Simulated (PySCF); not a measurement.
Gas-phase reaction: 3 ZnCH3 = 2 Zn + C3H7 (i-propyl) + ZnH2

Computed with PySCF and rigid-rotor harmonic-oscillator thermochemistry at 1 bar. † marks an energy on the PBE0/def2-TZVP geometry and frequencies; other levels use their own. 6-31G* has spherical d functions here. Open shells (unrestricted): ZnCH3 (multiplicity 2), C3H7 (i-propyl) (multiplicity 2); the rest are closed-shell singlets. Zn: all electrons, no relativistic terms. ZnCH3, ZnH2: computed as isolated molecules; such fragments, hydroxides, amides, oligomers or adducts are transient or little studied in the gas.

ωB97M-V/def2-TZVP† gives ΔH°(298 K) = -138 kJ.

What do PBE0/def2-QZVP†, HF/6-31G*, LDA/def2-TZVP† give?

PBE0/def2-QZVP†: -111 kJ; HF/6-31G*: -57 kJ; LDA/def2-TZVP†: -114 kJ. For scale, ΔH°(298 K) is -138 kJ at this level, -136 kJ at ωB97X-V/def2-TZVP†, and runs from -236 to -21 kJ over the 19 levels computed.
